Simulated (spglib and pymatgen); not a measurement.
Simulated powder pattern, Cu Kα, λ = 1.54184 Å (kinematic, ideal powder, no thermal factors, no anomalous dispersion; the 14 strongest lines at most, above 1 %, up to 2θ = 90°):

```json
[
 {"2θ (°)": "15.83", "I/Imax (%)": "22"},
 {"2θ (°)": "23.88", "I/Imax (%)": "71"},
 {"2θ (°)": "29.34", "I/Imax (%)": "18"},
 {"2θ (°)": "31.97", "I/Imax (%)": "16"},
 {"2θ (°)": "34.50", "I/Imax (%)": "71"},
 {"2θ (°)": "35.96", "I/Imax (%)": "16"},
 {"2θ (°)": "36.81", "I/Imax (%)": "28"},
 {"2θ (°)": "39.51", "I/Imax (%)": "19"},
 {"2θ (°)": "41.56", "I/Imax (%)": "100"},
 {"2θ (°)": "47.07", "I/Imax (%)": "40"},
 {"2θ (°)": "49.89", "I/Imax (%)": "25"},
 {"2θ (°)": "57.78", "I/Imax (%)": "20"},
 {"2θ (°)": "58.34", "I/Imax (%)": "16"},
 {"2θ (°)": "68.47", "I/Imax (%)": "14"}
]
```

Task: Which structure gives this pattern?
A) BP, P6₃mc (No. 186), a = b = 3.1883 Å, c = 5.2901 Å, α = β = 90.00°, γ = 120.00°
B) GaP, F-43m (No. 216), a = b = c = 5.4516 Å, α = β = γ = 90.00°
C) MoP2, Cmc2₁ (No. 36), a = 3.1634 Å, b = 11.1970 Å, c = 4.9944 Å, α = β = γ = 90.00°
D) MoP, P-6m2 (No. 187), a = b = 3.2348 Å, c = 3.1823 Å, α = β = 90.00°, γ = 120.00°

Result: C, MoP2, Cmc2₁ (No. 36), a = 3.1634 Å, b = 11.1970 Å, c = 4.9944 Å, α = β = γ = 90.00°

Other candidates: GaP, DFT-relaxed, Materials Project mp-2490; BP, DFT-relaxed, Materials Project mp-1008559; MoP, DFT-relaxed, Materials Project mp-219.

Coordinates from mp-1887 of the Materials Project (computed, not measured). By spglib and pymatgen, symprec 0.01 Å.
